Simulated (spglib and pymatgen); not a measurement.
**HfAu₂: one structure**

Space group I4/mmm (No. 139); a = b = 3.5457 Å, c = 8.7126 Å, α = β = γ = 90.00°

```tsv
atom	site	symmetry	x	y	z
Hf	2a	4/mmm	0.0000	0.0000	0.0000
Au	4e	4mm	0.0000	0.0000	0.3327
```

**Question.** Which reflections appear in the electron diffraction pattern down [010]?

**Answer.** one of each Friedel pair, out to 0.91 1/Å (kinematic intensities, thin crystal, no double diffraction; above 0.5 % of the strongest):

| hkl | g (1/Å) | d (Å) | I (%) |
|---|---|---|---|
| 103 | 0.445 | 2.247 | 100 |
| 1 0 -3 | 0.445 | 2.247 | 100 |
| 200 | 0.564 | 1.773 | 69 |
| 006 | 0.689 | 1.452 | 49 |
| 206 | 0.890 | 1.123 | 29 |
| 2 0 -6 | 0.890 | 1.123 | 29 |
| 303 | 0.913 | 1.095 | 27 |
| 3 0 -3 | 0.913 | 1.095 | 27 |

Coordinates from mp-1018153 of the Materials Project (computed, not measured). Worked out with spglib and pymatgen to 0.01 Å.
